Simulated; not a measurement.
# NO on Ru(0001): change of the work function, part 4 of 5

How does NO on the hcp site change the work function of Ru(0001) as the layer fills?

unnamed code; plane-wave DFT, PBE, unnamed-code PAW (the session's first sound run).

So far, work function, upper face (eV): step 2 (the clean slab) 5.03; step 3 (18 atoms, coverage 0.25 ML, cell 2x2) 5.96; step 4 (20 atoms, coverage 0.5 ML, cell 2x2) 6.37; step 5 (6 atoms, coverage 1 ML, cell 1x1) 6.71.

## 7. The 0.25 ML cell at another level of theory, cutoff 420 eV, functional RPBE

This step: plane-wave DFT, RPBE, unnamed-code PAW (unnamed code).

System of this step: NO/Ru(0001). The cell holds 18 atoms: 16 Ru, 1 N and 1 O. Its edges and angles: a = 5.400 Å, b = 5.400 Å, c = 27.067 Å, α = 90.0°, β = 90.0°, γ = 60.0°. Vacuum lies along c.

The geometry is kept and the functional is RPBE.

Contents of input.yaml:

```yaml
crystal:
  lattice:
    - [5.4, 0.0, 0.0]
    - [2.7, 4.6765371804, 0.0]
    - [0.0, 0.0, 27.0668015953]
  atoms:
    - { symbol: Ru, position: [0.3333333333, 0.3333333333, 0.3325106577] }
    - { symbol: Ru, position: [0.0, 0.0, 0.41151519] }
    - { symbol: Ru, position: [0.3333333333, 0.3333333333, 0.4904520411] }
    - { symbol: Ru, position: [0.0, 0.0, 0.5669855397] }
    - { symbol: Ru, position: [0.3333333333, 0.8333333333, 0.3325106577] }
    - { symbol: Ru, position: [0.0, 0.5, 0.41151519] }
    - { symbol: Ru, position: [0.3354950976, 0.8322524512, 0.4915755722] }
    - { symbol: Ru, position: [-0.0098640489, 0.5049320245, 0.570980436] }
    - { symbol: Ru, position: [0.8333333333, 0.3333333333, 0.3325106577] }
    - { symbol: Ru, position: [0.5, 0.0, 0.41151519] }
    - { symbol: Ru, position: [0.8322524512, 0.3354950976, 0.4915755722] }
    - { symbol: Ru, position: [0.5049320245, -0.0098640489, 0.570980436] }
    - { symbol: Ru, position: [0.8333333333, 0.8333333333, 0.3325106577] }
    - { symbol: Ru, position: [0.5, 0.5, 0.41151519] }
    - { symbol: Ru, position: [0.8322524512, 0.8322524512, 0.4915755722] }
    - { symbol: Ru, position: [0.5049320245, 0.5049320245, 0.570980436] }
    - { symbol: "N", position: [0.3333333333, 0.3333333333, 0.6185135633] }
    - { symbol: O, position: [0.3333333333, 0.3333333333, 0.6635652212] }
kpoints:
  mp_grid: { grid: [7, 7, 1] }
hamiltonian:
  xc: rpbe
scf:
  occupations: { method: fermi_dirac, width: 0.1 }
  convergence: { dr2_threshold: 1.0e-08 }
efield:
  axis: 3
  dipole_correction: true
  ramp_position: 0.97
  ramp_width: 0.06
output:
  write_potential: true
  write_density: true
  volumetric_format: npy
```

The run is started by

```
dft run input.yaml --threads 4 --pin off --max-ram 12288MiB --backend cpu --events-out ev --progress --plain --runs-dir out
```

Numbers of over 12 decimals in the logs are rounded to 6 here.

Log:

```text
[...]
Crystal: 18 atoms, lattice volume = 683.526 Å³
Basis set: ecut = 420 eV, 13261 PW (Γ)
Bands: 161, of which v1, the nominal top of the filled ones, is band 134 counted from 1 (133 counted from 0)
Symmetry: 6 space group operations
[...]
k-points: 8 of 49 (time reversal used)
[...]
SCF iter   1: F=—  HF=-95122.210034 eV  |F-HF|=—  |Δ(HF+E_count)|=         —  Δρ=1.24e-2  dr2=5.85e0  ethr=1.77e-3  p=-0.075 e·Å  D=-1.98e-2 V/Å  ΔV_dip=0.54 eV  dr2_dipole=6.00e-1  V_vac-E_F(+/−)=5.21/4.67 eV  ⟨swp⟩=8.0  Hψ=5555  notcnv=0
[...]
SCF iter  11: F=-95122.051504 eV  HF=-95122.051504 eV  |F-HF|=5.95e-9  |Δ(HF+E_count)|=   3.12e-8  Δρ=3.56e-7  dr2=1.03e-9  ethr=3.75e-12  p=-0.131 e·Å  D=-3.47e-2 V/Å  ΔV_dip=0.94 eV  dr2_dipole=1.93e-11  V_vac-E_F(+/−)=5.82/4.88 eV  ⟨swp⟩=5.2  Hψ=2930  notcnv=0
SCF 1 converged in 11 iterations: F = -95122.051504 eV  dr2 = 1.03e-9
[...]
SCF converged after 11 iterations
Free energy (F): -95122.051504 eV
[...]
Internal energy: -95121.411594 eV  (E = F + TS)
E sigma→0 (E₀):  -95121.731549 eV
Entropy (-TS):   -0.639910 eV (-35.551 meV/atom)
Fermi energy:    4.201337 eV
Dipole field:    D = -0.034693 V/Å  (p = -0.131050 e·Å, saw-weighted, corrected)
Work function:   Φ+ = 5.8185 eV   Φ− = 4.8794 eV
[...]
--- Band table (eV; the first three rows and the last of 8) ---
  k-point 0: bands = [... 130 lower, 4.8942, 4.8942, 4.9273, 5.1468, 5.1468, 5.1831, 5.3193, 5.3193, ... 23 higher]
  k-point 1: bands = [... 130 lower, 4.3733, 4.7571, 4.7689, 4.8899, 4.9785, 5.0263, 5.1186, 5.1645, ... 23 higher]
  k-point 2: bands = [... 130 lower, 4.0553, 4.1132, 4.1328, 4.4242, 4.5329, 4.6277, 4.7450, 4.7508, ... 23 higher]
  k-point 7: bands = [... 130 lower, 3.6678, 3.7042, 3.8601, 3.9872, 4.0270, 4.2804, 4.3659, 4.4759, ... 23 higher]
```

Wall time 35 s (4 threads of Arm Neoverse V2, shared host); peak memory 2.6 GiB.

Reading the cycles: dr2 is the Hartree energy of the density residual (eV), the measure of convergence; HF is the Harris–Foulkes estimate of the energy, which meets the free energy F at convergence.

This step gave:

- energy at zero smearing: -95121.7315 eV
- work function, upper face: 5.818 eV
- work function, lower face: 4.879 eV
- dipole along the normal: -0.1311 e·Å
- step between the vacuum levels: 0.9390 eV

The work function comes to 5.82 eV, -0.14 eV from the first level.

## 8. The 0.25 ML cell at another level of theory, cutoff 1800 eV, functional PBE

This step: plane-wave DFT, PBE, JTH PAW (unnamed code).

The geometry is kept and the functional is PBE; other changes against the main runs: JTH PAW files and cutoff 420 → 1800.

Changes to input.yaml since step 7:

```diff
@@ -27,3 +27,4 @@
 hamiltonian:
-  xc: rpbe
+  xc: pbe
+  pseudopotentials: { kind: paw, source: jth }
 scf:
```

Log:

```text
Warning: <dir> the checks of this Ru dataset prove no rule for summing its radial tables, as where they were carried onto another mesh than they were made on, and Gregory's rule is taken, under which a leading mesh point left out moves its sums only by what lay on the interval it spanned. That does not make them correct, and they differ from Quantum ESPRESSO's on this file; a re-export a fraction of a mesh step off can move them. hamiltonian.pseudopotentials.radial_quadrature: simpson_from_first_knot sums it by `pw.x`'s rule; on a PAW file no value gives `pw.x`'s numbers. What more to know: hamiltonian.pseudopotentials.radial_quadrature, in the input reference
Warning: <dir> the checks of this N dataset prove no rule for summing its radial tables, as where they were carried onto another mesh than they were made on, and Gregory's rule is taken, under which a leading mesh point left out moves its sums only by what lay on the interval it spanned. That does not make them correct, and they differ from Quantum ESPRESSO's on this file; a re-export a fraction of a mesh step off can move them. hamiltonian.pseudopotentials.radial_quadrature: simpson_from_first_knot sums it by `pw.x`'s rule; on a PAW file no value gives `pw.x`'s numbers. What more to know: hamiltonian.pseudopotentials.radial_quadrature, in the input reference
Warning: <dir> the checks of this O dataset prove no rule for summing its radial tables, as where they were carried onto another mesh than they were made on, and Gregory's rule is taken, under which a leading mesh point left out moves its sums only by what lay on the interval it spanned. That does not make them correct, and they differ from Quantum ESPRESSO's on this file; a re-export a fraction of a mesh step off can move them. hamiltonian.pseudopotentials.radial_quadrature: simpson_from_first_knot sums it by `pw.x`'s rule; on a PAW file no value gives `pw.x`'s numbers. What more to know: hamiltonian.pseudopotentials.radial_quadrature, in the input reference
Warning: basis.ecutrho_ratio 4 (ecutrho = 7200 eV, dense FFT grid 75×75×375): the grid does not resolve the core-correction charge of N (measure 0.18 e/Å^2.5); warned from 0.08. The energy and each atom's force then go with where the atoms sit on the grid: [figures from the program's tests cut] If this deck is also warned that a cutoff or its ratio is below what is recommended, mend that before anything below. First try basis.xc_grid, which is 1 on this run (the dense grid itself), where it is not refused (2, then 3). Above 1 the core-correction charge is laid on the exchange–correlation grid, and this warning is never given, whether or not the level is enough: [rest of the remark cut]
[...]
Crystal: 18 atoms, lattice volume = 683.526 Å³
Basis set: ecut = 1800 eV, 118645 PW (Γ)
Bands: 161, of which v1, the nominal top of the filled ones, is band 134 counted from 1 (133 counted from 0)
Symmetry: 6 space group operations
[...]
k-points: 8 of 49 (time reversal used)
[...]
SCF iter   1: F=—  HF=-94924.517126 eV  |F-HF|=—  |Δ(HF+E_count)|=         —  Δρ=7.73e-2  dr2=5.18e1  ethr=3.10e-3  p=-0.000 e·Å  D=-3.05e-9 V/Å  ΔV_dip=0.00 eV  dr2_dipole=3.01e0  V_vac-E_F(+/−)=5.93/5.93 eV  ⟨swp⟩=14.5  Hψ=8932  notcnv=0
[...]
SCF iter  11: F=-94912.870548 eV  HF=-94912.870548 eV  |F-HF|=8.73e-11  |Δ(HF+E_count)|=   4.61e-9  Δρ=3.85e-7  dr2=1.53e-9  ethr=3.75e-12  p=-0.130 e·Å  D=-3.43e-2 V/Å  ΔV_dip=0.93 eV  dr2_dipole=2.42e-12  V_vac-E_F(+/−)=5.97/5.04 eV  ⟨swp⟩=7.6  Hψ=4313  notcnv=0
SCF 1 converged in 11 iterations: F = -94912.870548 eV  dr2 = 1.53e-9
[...]
SCF converged after 11 iterations
Free energy (F): -94912.870548 eV
[...]
Internal energy: -94912.227576 eV  (E = F + TS)
E sigma→0 (E₀):  -94912.549062 eV
Entropy (-TS):   -0.642972 eV (-35.721 meV/atom)
Fermi energy:    4.207004 eV
Dipole field:    D = -0.034299 V/Å  (p = -0.129562 e·Å, saw-weighted, corrected)
Work function:   Φ+ = 5.9660 eV   Φ− = 5.0376 eV
[...]
--- Band table (eV; the first three rows and the last of 8) ---
  k-point 0: bands = [... 130 lower, 4.8995, 4.8995, 4.9480, 5.1498, 5.1498, 5.1863, 5.3218, 5.3218, ... 23 higher]
  k-point 1: bands = [... 130 lower, 4.3810, 4.7679, 4.7821, 4.8957, 4.9915, 5.0280, 5.1223, 5.1678, ... 23 higher]
  k-point 2: bands = [... 130 lower, 4.0644, 4.1197, 4.1492, 4.4304, 4.5372, 4.6289, 4.7448, 4.7528, ... 23 higher]
  k-point 7: bands = [... 130 lower, 3.6674, 3.7092, 3.8662, 3.9877, 4.0279, 4.2837, 4.3706, 4.4799, ... 23 higher]
```

Elapsed: 6.1 min, on 4 threads; peak memory 11 GiB.

Numbers from this step:

```
energy at zero smearing        : -94912.5491 eV
work function, upper face      : 5.966 eV
work function, lower face      : 5.038 eV
dipole along the normal        : -0.1296 e·Å
step between the vacuum levels : 0.9284 eV
```

The work function comes to 5.97 eV, +0.01 eV from the first level.

## 9. The 0.25 ML cell at another level of theory, cutoff 420 eV, functional LDA

This step: plane-wave DFT, LDA, unnamed-code PAW (unnamed code).

The geometry is kept and the functional is LDA.

Changes to input.yaml since step 8:

```diff
@@ -27,4 +27,3 @@
 hamiltonian:
-  xc: pbe
-  pseudopotentials: { kind: paw, source: jth }
+  xc: lda
 scf:
```

Log:

```text
[...]
Crystal: 18 atoms, lattice volume = 683.526 Å³
Basis set: ecut = 420 eV, 13261 PW (Γ)
Bands: 161, of which v1, the nominal top of the filled ones, is band 134 counted from 1 (133 counted from 0)
Symmetry: 6 space group operations
[...]
k-points: 8 of 49 (time reversal used)
[...]
k-point 0: bands = [... 130 lower, 4.4335, 4.4335, 4.4481, 4.6876, 4.6876, 4.7045, 4.8675, 4.8675, ... 23 higher]
  k-point 1: bands = [... 130 lower, 3.9030, 4.2912, 4.2930, 4.4194, 4.5133, 4.5538, 4.6587, 4.7031, ... 23 higher]
  k-point 2: bands = [... 130 lower, 3.5941, 3.6408, 3.6546, 3.9455, 4.0688, 4.1541, 4.2642, 4.2854, ... 23 higher]
  k-point 7: bands = [... 130 lower, 3.1868, 3.2331, 3.3945, 3.5076, 3.5463, 3.8057, 3.8971, 4.0069, ... 23 higher]
[key lines of the parts left out:]
SCF converged after 10 iterations
Free energy (F): -93050.780592 eV
Fermi energy:    3.730218 eV
Dipole field:    D = -0.032568 V/Å  (p = -0.123021 e·Å, saw-weighted, corrected)
Work function:   Φ+ = 6.2975 eV   Φ− = 5.4160 eV
```

Elapsed: 35 s, on 4 threads; peak memory 2.5 GiB.

The work function comes to 6.30 eV, +0.34 eV from the first level.

## 10. The 0.25 ML cell at another level of theory, cutoff 1240 eV, functional PBE

This step: plane-wave DFT, PBE, norm-conserving (unnamed code).

The geometry is kept and the functional is PBE; other changes against the main runs: norm-conserving files and cutoff 420 → 1240.

Changes to input.yaml since step 9:

```diff
@@ -27,3 +27,4 @@
 hamiltonian:
-  xc: lda
+  xc: pbe
+  pseudopotentials: { kind: nc }
 scf:
```

Log:

```text
[...]
Crystal: 18 atoms, lattice volume = 683.526 Å³
Basis set: ecut = 1240 eV, 67787 PW (Γ)
Bands: 161, of which v1, the nominal top of the filled ones, is band 134 counted from 1 (133 counted from 0)
Symmetry: 6 space group operations
[...]
k-points: 8 of 49 (time reversal used)
[...]
k-point 0: bands = [... 130 lower, 4.8179, 4.8179, 4.8371, 5.0710, 5.0710, 5.0972, 5.2456, 5.2456, ... 23 higher]
  k-point 1: bands = [... 130 lower, 4.2914, 4.6780, 4.6844, 4.8092, 4.8990, 4.9441, 5.0424, 5.0869, ... 23 higher]
  k-point 2: bands = [... 130 lower, 3.9785, 4.0382, 4.0431, 4.3403, 4.4556, 4.5461, 4.6600, 4.6726, ... 23 higher]
  k-point 7: bands = [... 130 lower, 3.5841, 3.6241, 3.7821, 3.9034, 3.9431, 4.1989, 4.2859, 4.3967, ... 23 higher]
[key lines of the parts left out:]
SCF converged after 10 iterations
Free energy (F): -44758.939422 eV
Fermi energy:    4.120713 eV
Dipole field:    D = -0.033740 V/Å  (p = -0.127449 e·Å, saw-weighted, corrected)
Work function:   Φ+ = 5.9681 eV   Φ− = 5.0549 eV
```

Wall time 3.4 min (4 threads); peak memory 10 GiB.

The work function comes to 5.97 eV, +0.01 eV from the first level.

## 11. Side by side

Times are for 4 threads of Arm Neoverse V2, shared host. The series side by side:

| no. | functional | work function, upper face (eV) | dipole along the normal (e·Å) | time | memory (GiB) |
| --- | --- | --- | --- | --- | --- |
| 1 | rpbe | 5.818 | -0.1311 | 35 s | 2.6 |
| 2 | pbe | 5.966 | -0.1296 | 6.1 min | 11 |
| 3 | lda | 6.298 | -0.1230 | 35 s | 2.5 |
| 4 | pbe | 5.968 | -0.1274 | 3.4 min | 10 |

(Continued in part 5 of 5.)

[Logs are printed without paths, hosts, clocks, repeated set-up lines and the standing remarks that a program may print on its own settings, such as how far it seeks lower states.]

[Hosts, paths, dates, database ids (printed as entryN), source tags and the programs' standing remarks are cut or masked in the printed files.]

[Maps of the electrostatic potential energy from the unnamed code leave out the sawtooth potential of an applied field or a dipole correction, so their vacuum need not be flat; planar profiles and work functions include it.]
